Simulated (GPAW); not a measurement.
# STM contrast on 2H-VOS monolayer

What would a tunnelling microscope show on 2H-VOS monolayer?

Program: GPAW 26.7.0. Level of theory: GPAW, PAW setups; layer in a repeated cell with vacuum, relaxation of atoms and in-plane cell, in the first sound run; inputs show where later runs differ. Results are calculated unless marked as measured.

**1. Set-up**

The cell holds 3 atoms: 1 S, 1 V and 1 O. Cell: a = 2.993 Å, b = 2.993 Å, c = 16.849 Å, α = 90.0°, β = 90.0°, γ = 120.0°. Vacuum lies along c.

**2. Relaxing the atoms**

Forces are removed first; all later runs use this geometry.

File run.py:

```python
import json
import numpy as np
from ase import Atoms
from ase.filters import FrechetCellFilter
from ase.optimize import BFGS
from gpaw import GPAW, PW

slab = Atoms(
    ['S', 'V', 'O'],
    positions=[
        [-0.00000, 1.72784, 7.00000],
        [0.00000, 0.00000, 8.73273],
        [-0.00000, 1.72784, 9.84889]],
    cell=[[2.99271, 0.0, 0.0], [-1.49636, 2.59177, 0.0], [0.0, 0.0, 16.8489]],
    pbc=[True, True, True],
    magmoms=[0.0, 1.0, 0.0])

slab.calc = GPAW(mode=PW(600), xc='PBE', kpts={'size': (12, 12, 1), 'gamma': True},
                 occupations={'name': 'fermi-dirac', 'width': 0.05}, nbands='160%',
                 convergence={'density': 1e-05}, maxiter=200,
                 symmetry={'tolerance': 1e-3}, txt='slab.txt')
result = {}
# The in-plane cell is free; stress needs a cell that repeats along all three vectors
path = []
opt = BFGS(FrechetCellFilter(slab, mask=[1, 1, 0, 0, 0, 1]), maxstep=0.2)
opt.attach(lambda: path.append((slab.get_potential_energy(), slab.positions.tolist(), slab.get_forces().tolist())))
result['relaxed'] = bool(opt.run(fmax=0.02, steps=45))
result['path'] = path
result['cell'] = slab.cell.tolist()
print('in-plane lattice', slab.cell.cellpar().round(4)[[0, 1, 5]])
energy = slab.get_potential_energy()
fermi = slab.calc.get_fermi_level()
v = slab.calc.get_electrostatic_potential().mean((0, 1)) - fermi
n = slab.calc.get_pseudo_density().mean((0, 1))
L = slab.cell[2, 2]
z = np.arange(len(v)) * L / len(v)
low, high = slab.positions[:, 2].min(), slab.positions[:, 2].max()
below, above = np.interp([low - 4.8, high + 4.8], z, v)
slopes = [np.interp(x, z, np.gradient(v, z)) for x in (low - 4.8, high + 4.8)]
eps = np.array([[slab.calc.get_eigenvalues(k, s) for k in range(len(slab.calc.get_ibz_k_points()))]
                for s in range(slab.calc.get_number_of_spins())]) - fermi
top, bottom = eps[eps < 0].max(), eps[eps > 0].min()
dipole = slab.get_dipole_moment()[2]
print(f'energy {energy:.4f} eV, Fermi level {fermi:.4f} eV, dipole {dipole:.5f} e A')
print(f'potential 4.8 A off the faces, from the Fermi level: lower {below:.4f} eV, upper {above:.4f} eV')
print(f'slope of the potential there: lower {slopes[0]:.5f}, upper {slopes[1]:.5f} eV/A')
print(f'nearest levels on the mesh: {top:.4f} and {bottom:.4f} eV')
print('magnetic moment', round(slab.get_magnetic_moment(), 3))
result.update(energy=energy, fermi=fermi, dipole=dipole, below=below, above=above, slopes=slopes, edges=[top, bottom],
              z=z.tolist(), v=v.tolist(), n=n.tolist(), positions=slab.positions.tolist(),
              forces=slab.get_forces(apply_constraint=False).tolist(), moments=slab.get_magnetic_moments().tolist())
json.dump(result, open('result.json', 'w'))
```

Command:

```console
$ OMP_NUM_THREADS=1 OPENBLAS_NUM_THREADS=1 python run.py
```

What it wrote:

```text
Step          Energy          fmax
BFGS:    0      -21.716782        2.398490
BFGS:    1      -21.852836        1.760662
BFGS:    2      -21.997660        0.601887
BFGS:    3      -22.012434        0.206773
BFGS:    4      -22.013169        0.097022
BFGS:    5      -22.013163        0.002733
in-plane lattice [  2.9424   2.9425 120.    ]
energy -22.0043 eV, Fermi level -1.8389 eV, dipole -0.05242 e A
potential 4.8 A off the faces, from the Fermi level: lower 5.7516 eV, upper 6.0986 eV
slope of the potential there: lower -0.07514, upper -0.07474 eV/A
nearest levels on the mesh: -0.1038 and 0.0047 eV
magnetic moment 0.719
```

Elapsed: 6.2 min, on 1 thread of Arm Neoverse V2, shared host; peak memory 0.36 GiB.

This step gave:

- dipole along the normal: -0.05242 e·Å
- levels nearest the Fermi level on the mesh: -0.1038, 0.004700 eV from the Fermi level
- site moments: -0.03662, 0.5995, 0.03786 μB
- sum of the site moments: 0.6007 μB

The electrostatic potential energy of an electron (without an applied field's), less the Fermi level, planar mean by z:

z (Å), electrostatic potential energy of an electron (without an applied field's), less the Fermi level, planar mean (eV) and a bar from the least value:
```
        0        5.9 ##############################
        1        5.8 ##############################
        2        5.8 #############################
        3        5.7 #############################
        4        5.6 #############################
        5        5.5 #############################
        6        3.7 ###########################
        7      -21.1 
        8       -5.2 #################
        9      -15.0 #######
       10       -4.2 ###################
       11        6.1 ##############################
       12        6.3 ##############################
       13        6.2 ##############################
       14        6.1 ##############################
       15        6.1 ##############################
       16        6.0 ##############################
```

Pseudo valence density, planar mean against z:

```tsv
z (Å)	pseudo valence density, planar mean (e/Å³)
0.00	0
0.53	0
0.88	0
1.40	0
1.76	0
2.28	0
2.63	2.2e-6
3.16	1.2e-5
3.69	6.2e-5
4.04	1.9e-4
4.56	0.00100
4.91	0.00308
5.44	0.0168
5.79	0.0520
6.32	0.240
6.84	0.472
7.20	0.466
7.72	0.498
8.07	0.468
8.60	1.77
8.95	1.64
9.48	0.915
9.83	0.947
10.36	0.231
10.88	0.0299
11.23	0.00786
11.76	0.00113
12.11	3.3e-4
12.64	5.1e-5
12.99	1.6e-5
13.51	2.8e-6
14.04	0
14.39	0
14.92	0
15.27	0
15.80	0
16.15	0
16.67	0
```

Site moment by atom:

```tsv
atom	site moment (μB)
S1	-0.037
V2	0.599
O3	0.038
```

The relaxation lowered the energy of the cell by 0.293 eV (energies extrapolated to zero smearing; the optimiser's log prints free energies). The largest force left on a free atom is 0.0025 eV/Å.

**3. Plane waves, PBE**

The work function is the vacuum plateau of the electrostatic potential less the Fermi level; a dipole layer lets the two faces have plateaus of their own.

This step: GPAW, PAW setups; slab in vacuum (GPAW 26.7.0).

The cell differs from the one that the last finished run ended in (c 16.849 → 16.619 Å).

File run.py:

```python
import json
import numpy as np
from ase import Atoms
from ase.dft.stm import STM
from gpaw import GPAW, PW

slab = Atoms(
    ['S', 'V', 'O'],
    positions=[
        [-0.00000, 1.69882, 7.00000],
        [0.00000, 0.00000, 8.63223],
        [-0.00000, 1.69882, 9.61940]],
    cell=[[2.94244, -0.0, 0.0], [-1.47123, 2.54824, 0.0], [0.0, 0.0, 16.6194]],
    pbc=[True, True, False],
    magmoms=[0.0, 1.0, 0.0])

slab.calc = GPAW(mode=PW(500), xc='PBE', kpts={'size': (12, 12, 1), 'gamma': True},
                 occupations={'name': 'fermi-dirac', 'width': 0.05}, nbands='160%',
                 convergence={'density': 1e-05}, maxiter=200,
                 poissonsolver={'dipolelayer': 'xy'},
                 symmetry={'tolerance': 1e-3}, txt='slab.txt')
result = {}
energy = slab.get_potential_energy()
fermi = slab.calc.get_fermi_level()
v = slab.calc.get_electrostatic_potential().mean((0, 1)) - fermi
n = slab.calc.get_pseudo_density().mean((0, 1))
L = slab.cell[2, 2]
z = np.arange(len(v)) * L / len(v)
low, high = slab.positions[:, 2].min(), slab.positions[:, 2].max()
below, above = np.interp([low - 4.8, high + 4.8], z, v)
slopes = [np.interp(x, z, np.gradient(v, z)) for x in (low - 4.8, high + 4.8)]
eps = np.array([[slab.calc.get_eigenvalues(k, s) for k in range(len(slab.calc.get_ibz_k_points()))]
                for s in range(slab.calc.get_number_of_spins())]) - fermi
top, bottom = eps[eps < 0].max(), eps[eps > 0].min()
dipole = slab.get_dipole_moment()[2]
print(f'energy {energy:.4f} eV, Fermi level {fermi:.4f} eV, dipole {dipole:.5f} e A')
print(f'potential 4.8 A off the faces, from the Fermi level: lower {below:.4f} eV, upper {above:.4f} eV')
print(f'slope of the potential there: lower {slopes[0]:.5f}, upper {slopes[1]:.5f} eV/A')
print(f'nearest levels on the mesh: {top:.4f} and {bottom:.4f} eV')
print('magnetic moment', round(slab.get_magnetic_moment(), 3))
result.update(energy=energy, fermi=fermi, dipole=dipole, below=below, above=above, slopes=slopes, edges=[top, bottom],
              z=z.tolist(), v=v.tolist(), n=n.tolist(), positions=slab.positions.tolist(),
              forces=slab.get_forces(apply_constraint=False).tolist(), moments=slab.get_magnetic_moments().tolist())

# Images need the states of the whole zone, up to time reversal
slab.calc = slab.calc.fixed_density(symmetry={'point_group': False}, txt='states.txt', nbands='250%',
                                    convergence={'bands': 'CBM+1.8'})
stm = STM(slab)
result['stm'] = []
for bias in [-2.0, -1.0, 1.5]:
    height = high + 3.0
    current = stm.get_averaged_current(bias, height)
    x, y, h = stm.scan(bias, current)
    i, f = divmod(height / L * stm.ldos.shape[2], 1)
    I = abs((1 - f) * stm.ldos[:, :, int(i)] + f * stm.ldos[:, :, int(i) + 1])
    print(f'bias {bias} V: mean current at 3.0 A {current:.4e}, corrugation {np.ptp(h):.4f} A')
    result['stm'].append(dict(bias=bias, current=current, h=(h - high).tolist(), I=I.tolist()))
json.dump(result, open('result.json', 'w'))
```

What it wrote:

```text
energy -21.6569 eV, Fermi level -1.7921 eV, dipole -0.03887 e A
potential 4.8 A off the faces, from the Fermi level: lower 5.4679 eV, upper 6.4134 eV
slope of the potential there: lower 0.00084, upper 0.00113 eV/A
nearest levels on the mesh: -0.1007 and 0.0057 eV
magnetic moment 0.718
bias -2.0 V: mean current at 3.0 A 5.5135e-06, corrugation 0.4408 A
bias -1.0 V: mean current at 3.0 A 2.8317e-06, corrugation 0.3920 A
bias 1.5 V: mean current at 3.0 A 1.7660e-05, corrugation 0.2642 A
```

It took 2.7 min on 1 thread; peak memory 0.57 GiB.

This step gave:

- dipole along the normal: -0.03887 e·Å
- levels nearest the Fermi level on the mesh: -0.1007, 0.005729 eV from the Fermi level
- upper work function: 6.413 eV
- lower work function: 5.468 eV
- site moments: -0.03636, 0.5978, 0.03810 μB
- corrugation -2: 0.4408 Å
- corrugation -1: 0.3920 Å
- corrugation 1.5: 0.2642 Å
- sum of the site moments: 0.5996 μB

Table of electrostatic potential energy of an electron (without an applied field's), less the Fermi level, planar mean by z:

```tsv
z (Å)	electrostatic potential energy of an electron (without an applied field's), less the Fermi level, planar mean (eV)
0	5.94
1	5.47
2	5.47
3	5.47
4	5.46
5	5.36
6	2.92
7	-22.7
8	-6.54
9	-12.9
10	-0.833
11	6.24
12	6.41
13	6.41
14	6.41
15	6.41
16	6.41
```

Pseudo valence density, planar mean against z:

```tsv
z (Å)	pseudo valence density, planar mean (e/Å³)
0.00	0
0.37	0
0.92	0
1.29	0
1.85	0
2.22	0
2.59	3.1e-6
3.14	1.7e-5
3.51	5.3e-5
4.06	3.0e-4
4.43	9.6e-4
4.80	0.00310
5.36	0.0184
5.72	0.0598
6.28	0.282
6.65	0.469
7.02	0.440
7.57	0.511
7.94	0.458
8.49	1.79
8.86	1.57
9.42	0.945
9.79	0.867
10.16	0.322
10.71	0.0376
11.08	0.00928
11.63	0.00121
12.00	3.2e-4
12.37	8.1e-5
12.93	1.2e-5
13.30	4.4e-6
13.85	0
14.22	0
14.59	0
15.14	0
15.51	0
16.07	0
16.43	0
```

Tip height over the top atom over a1 and a2. Sample bias -2 V, constant current at the mean current 3.0 Å over the top atom.

Values in Å, 16 rows by 16 columns:
```
2.79 2.85 2.93 2.95 3.01 3.08 3.11 3.10 3.10 3.11 3.08 3.01 2.95 2.93 2.85 2.79
2.85 2.93 2.95 2.99 3.08 3.14 3.16 3.16 3.16 3.14 3.08 2.99 2.95 2.93 2.85 2.83
2.90 2.95 2.99 3.07 3.15 3.18 3.18 3.18 3.18 3.15 3.07 2.99 2.95 2.90 2.86 2.86
2.95 3.01 3.08 3.15 3.19 3.19 3.18 3.19 3.19 3.15 3.08 3.01 2.95 2.89 2.87 2.89
3.02 3.08 3.14 3.18 3.19 3.17 3.17 3.19 3.18 3.14 3.08 3.02 2.96 2.89 2.89 2.96
3.06 3.11 3.16 3.18 3.18 3.17 3.18 3.18 3.16 3.11 3.06 3.01 2.94 2.90 2.94 3.01
3.05 3.10 3.16 3.18 3.19 3.19 3.18 3.16 3.10 3.05 3.03 2.98 2.92 2.92 2.98 3.03
3.04 3.10 3.16 3.18 3.19 3.18 3.16 3.10 3.04 3.01 2.99 2.94 2.91 2.94 2.99 3.01
3.05 3.11 3.14 3.15 3.15 3.14 3.11 3.05 3.01 2.98 2.94 2.90 2.90 2.94 2.98 3.01
3.06 3.08 3.08 3.07 3.08 3.08 3.06 3.03 2.99 2.94 2.89 2.87 2.89 2.94 2.99 3.03
3.02 3.01 2.99 2.99 3.01 3.02 3.01 2.98 2.94 2.90 2.87 2.87 2.90 2.94 2.98 3.01
2.95 2.95 2.95 2.95 2.95 2.96 2.94 2.92 2.91 2.90 2.89 2.90 2.91 2.92 2.94 2.96
2.90 2.93 2.93 2.90 2.89 2.89 2.90 2.92 2.94 2.94 2.94 2.94 2.92 2.90 2.89 2.89
2.85 2.85 2.85 2.86 2.87 2.89 2.94 2.98 2.99 2.98 2.99 2.98 2.94 2.89 2.87 2.86
2.79 2.79 2.83 2.86 2.89 2.96 3.01 3.03 3.01 3.01 3.03 3.01 2.96 2.89 2.86 2.83
2.75 2.79 2.85 2.90 2.95 3.02 3.06 3.05 3.04 3.05 3.06 3.02 2.95 2.90 2.85 2.79
```
Columns: a1 from 0 to 0.938; rows upwards: a2 from 0 to 0.938.

Local density of states summed over the bias window over a1 and a2. Sample bias -2 V, constant height 3.0 Å over the top atom.

Ten even steps from '_' (1.72 × 1e-6 arbitrary) to '@' (8.74 × 1e-6 arbitrary):
```
__::--==++##%%####%%##++==--::__
::--==++##%%%%%%%%%%##++==--::..
--==++**%%@@@@@@@@%%**++==--....
==++##%%@@@@@@@@@@%%##++==::::::
**##%%@@@@@@@@@@@@%%##**==::::==
##%%%%@@@@@@@@@@%%%%##++--::--++
**##%%@@@@@@@@%%##****==----==**
**##%%@@@@@@%%##**++++--::--++++
**%%%%%%%%%%%%**++====::::====++
######**######**++==::::::==++**
**++++++++**++==--::::::::--==++
============----::::::::::----==
--------::::::----====----::::::
::::::..::::--==++==++==--::::..
____....::==++**++++**++==::....
____::--==**##******##**==--::__
```
Columns: a1 from 0 to 0.938; rows upwards: a2 from 0 to 0.938.

Tip height over the top atom over a1 and a2. Sample bias -1 V, constant current at the mean current 3.0 Å over the top atom.

Ten even steps from '0' (2.78 Å) to '9' (3.17 Å):
```
0233567777653320
2345688888654321
3357999999753322
4569999999654323
5689988998654334
7789989987765456
7789999877664466
7789998777654567
7789987776544567
7667667665444566
5555556654444566
4343445444444454
3333334455554433
2222235666665322
0012346677664321
0023457777754320
```
Columns: a1 from 0 to 0.938; rows upwards: a2 from 0 to 0.938.

Local density of states summed over the bias window over a1 and a2. Sample bias -1 V, constant height 3.0 Å over the top atom.

Ten even steps from '0' (0.86 × 1e-6 arbitrary) to '9' (4.07 × 1e-6 arbitrary):
```
1244577777754421
2445788888754421
3457999999754322
4579999999754323
6789988998765335
7789989987775457
7789999877764467
7789998777654567
7789987776555567
7777777765545567
6555567655445567
4444455445554455
3443334455554433
2222235666665322
1112357777775321
0123467777764321
```
Columns: a1 from 0 to 0.938; rows upwards: a2 from 0 to 0.938.

Tip height over the top atom over a1 and a2. Sample bias 1.5 V, constant current at the mean current 3.0 Å over the top atom.

Ten even steps from '0' (2.89 Å) to '9' (3.15 Å):
```
0124456666544210
1245666666654211
2456677776654211
3466789876643222
3567899876532222
5667999766533233
6667887666533335
6667776665432345
6666666654211245
5566655542111245
3455433331111333
3444323321112332
2222222332233222
1111223344433221
0011223555532211
0012335666533210
```
Columns: a1 from 0 to 0.938; rows upwards: a2 from 0 to 0.938.

Local density of states summed over the bias window over a1 and a2. Sample bias 1.5 V, constant height 3.0 Å over the top atom.

Ten even steps from '0' (1.22 × 1e-5 arbitrary) to '9' (2.23 × 1e-5 arbitrary):
```
0235567777655320
2357777777775321
3577778877775322
4577889887754323
4677899877643223
6778999877643334
7778888777644446
8777877787543457
7777777775433457
6677766654222456
4577544443223444
4555433433233433
3333323444444323
2222223455543222
0012334677643321
0023446787644320
```
Columns: a1 from 0 to 0.938; rows upwards: a2 from 0 to 0.938.

The potential is flat to 0.001 eV/Å where it is read, so the vacuum is wide enough.

**4. Summary of results**

```json
{
 "work function, upper and lower face": "6.413 and 5.468 eV",
 "dipole along the normal": "-0.0389 e Å",
 "corrugation at -2 V": "0.441 Å",
 "corrugation at -1 V": "0.392 Å",
 "corrugation at 1.5 V": "0.264 Å as printed, 0.22 Å or less without short-wave noise"
}
```

At 1.5 V GPAW's map carries short-wave noise, which can't be real at this height: without waves under 1.5 Å it spans 0.22 Å against 0.26 Å printed. The reading below uses the filtered value, which may still be too high. The corrugation at constant current is largest at -2 V, where the tip height varies by 0.44 Å over the cell. Negative sample bias images filled states, positive bias empty ones. The two faces differ by 0.95 eV, the step that the slab's dipole makes (e p/(ε0 A) gives 0.94 eV), so the dipole layer is needed. The images are of Tersoff-Hamann type: an s-wave tip, no tip-sample forces, heights closer than in a microscope. The relaxation of atoms and cell ran in a fully periodic cell without the dipole layer, so the atoms of this polar layer felt a small spurious field. One magnetic start was tried; another order may lie lower. The layer's cell and atoms come from the relaxation; spin-orbit coupling and temperature are left out.

[Logs are printed without paths, hosts, clocks, repeated set-up lines and the standing remarks that a program may print on its own settings, such as how far it seeks lower states.]

[Hosts, paths, dates, database ids (printed as entryN), source tags and the programs' standing remarks are cut or masked in the printed files.]
